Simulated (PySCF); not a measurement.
Gas-phase reaction: 3 BrCl + BCl3 = BBr3 + 3 Cl2

Method: PySCF energies plus ideal-gas RRHO corrections (1 bar). † marks an energy on the PBE0/def2-TZVP geometry and frequencies; other levels use their own. 6-31G* has spherical d functions here. All species are closed-shell singlets. B3LYP is the form with VWN-RPA correlation. Br: all electrons, no relativistic terms.

| level | ΔH°(298 K), kJ |
|---|---|
| B3LYP/6-31G* | 187 |
| B3LYP/def2-TZVP† | [?] |
| PBE/def2-TZVP† | 150 |
| PBE0/def2-TZVP | 153 |
| LDA/def2-TZVP† | [?] |
| ωB97X-V/def2-TZVP† | [?] |

### Question
Fill in the missing entries.

### Answer

- B3LYP/def2-TZVP†, ΔH°(298 K), kJ: 162
- LDA/def2-TZVP†, ΔH°(298 K), kJ: 144
- ωB97X-V/def2-TZVP†, ΔH°(298 K), kJ: 157
